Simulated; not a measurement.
Input and output of a self-consistent single point for LaMg6Cr (Amm2, 8 atoms in the cell) (unnamed code).

Computed with PBEsol, default PAW files made with PBE (plane waves; the unnamed code).

```
LaMg6Cr
1.0
    5.30964     0.00000     0.00000
    0.00000     3.29585     5.87666
    0.00000    -3.29585     5.87666
La Mg Cr
1 6 1
Cartesian
  2.65482   0.00000   1.96375
  2.65482   1.61161   4.91618
  2.65482  -1.61161   4.91618
  0.00000   1.55788   6.84619
  0.00000  -1.55788   6.84619
  0.00000   0.00000   3.97450
  0.00000   0.00000   9.74174
  2.65482   0.00000   7.80856
```
Moments meant for the start (each program seeds them in its own way; μB, in the order of the atoms La Mg Mg Mg Mg Mg Mg Cr): 0.0 0.0 0.0 0.0 0.0 0.0 0.0 3.0.

Reference input (self-consistent single point, DFT, PBEsol, plane waves, default PAW files made with PBE): basis.ecutwfc = 420 eV; kpoints.mp_grid.grid = 4 3 3; hamiltonian.xc = pbesol; hamiltonian.pseudopotentials = {kind: paw} (the program's default PAW files); magnetization.spin_polarized = true; scf.occupations.method = fermi_dirac; scf.occupations.width = 0.1 eV. This run's input differs from it in these lines:

```diff
@@ -28,3 +28,3 @@
     method: fermi_dirac
-    width: 0.1 eV
+    width: 0.15 eV
 output:
```

Output, abridged:

```
SCF iter   1: F=—  HF=-20980.413404 eV  |F-HF|=—  |Δ(HF+E_count)|=         —  Δρ=3.34e-2 (↑2.72e-2 ↓3.34e-2)  dr2=1.44e1  dr2_m=6.31e-2  M=3.843 μB ∫|m|=4.009 μB  β_m=0.30  ethr=3.10e-3  ⟨swp⟩=6.0  Hψ=4538  notcnv=0
Mixer restart at iter 1: flushing history
all-band conjugate gradients solve this SCF's bands
preconditioner: auto → Kerker (q_TF=auto, 2.355 Å⁻¹)
spin=Collinear: Kerker preconditioning applied to the charge; magnetization (m = ρ↑ − ρ↓) channel mixes plain (no charge-response kernel on spin).
   [... lines left out ...]
SCF iter  11: F=—  HF=-20980.999504 eV  |F-HF|=—  |Δ(HF+E_count)|=   8.53e-9  Δρ=8.27e-7 (↑8.27e-7 ↓8.13e-7)  dr2=6.70e-9  dr2_m=2.12e-10  M=4.206 μB ∫|m|=4.778 μB  β_m=0.94  ethr=2.70e-10  ⟨swp⟩=2.0  Hψ=1957  notcnv=0
SCF iter  12: F=-20980.999504 eV  HF=-20980.999504 eV  |F-HF|=2.62e-10  |Δ(HF+E_count)|=  3.93e-10  Δρ=2.36e-7 (↑2.36e-7 ↓2.04e-7)  dr2=4.19e-10  dr2_m=3.26e-11  M=4.206 μB ∫|m|=4.778 μB  ethr=7.88e-12  ⟨swp⟩=3.5  Hψ=4465  notcnv=0
SCF 1 converged in 12 iterations: F = -20980.999504 eV  dr2 = 4.19e-10
Magnetization: 4.2059 μB (44.6029 up, 40.3971 down)
Absolute magnetization: 4.7816 μB (∫|ρ↑−ρ↓|, with the PAW one-centre terms)
Spin contamination: 0.5488 ħ² per cell (⟨S²⟩ above its minimum at these occupations)
Per-site moments (μB) at R_I (Å): [(-0.01700299945542823, 1.3596032606909738), (-0.016233084699987164, 1.3295755183589997), (-0.01623308469998736, 1.3295755183589997), (-0.01630441035313004, 1.285254521694), (-0.016304410353130436, 1.285254521694), [...]
Free energy (F): -20980.999504 eV
Internal energy: -20980.595498 eV  (E = F + TS)
E sigma→0 (E₀):  -20980.797501 eV
Entropy (-TS):   -0.404006 eV (-50.501 meV/atom)
Fermi energy:    6.515853 eV
--- Forces (eV/Å), atoms counted from 1 ---
  atom   1  La     0.00000000     0.00000000     0.02561668
   [... lines left out ...]
  atom   8  Cr     0.00000000     0.00000000    -0.07562318
--- Stress (GPa, compression-positive) ---
       -2.752636       0.000000       0.000000
        0.000000      -2.799124       0.000000
        0.000000       0.000000      -2.623292
  P = ⅓ Tr σ = -2.7250 GPa (-27.250 kbar)
  The stress holds the Pulay correction. Without it, at fixed plane waves, as pw.x and ABINIT print it: P = -2.7309 GPa
```

The run converged in 12 iterations. Against the reference run the free energy goes down by 13.9 meV/atom, the pressure moves little (-2.79 to -2.73 GPa), the largest force moves little (0.151 to 0.154 eV/Å) and the size of the net moment stays at 0.53 μB/atom.

The starting cell comes from a database of computed structures (which also holds hypothetical and non-ambient phases and stackings), without a prior relaxation at this level. Its lattice was rescaled by a random factor within 2.5 % of one. With one magnetic atom in the cell only a parallel order is possible. The unnamed code's pressure includes its estimate of the finite-basis (Pulay) stress.

Cost on one core of a shared machine: roughly 30 s.

Keys are those of the unnamed code.
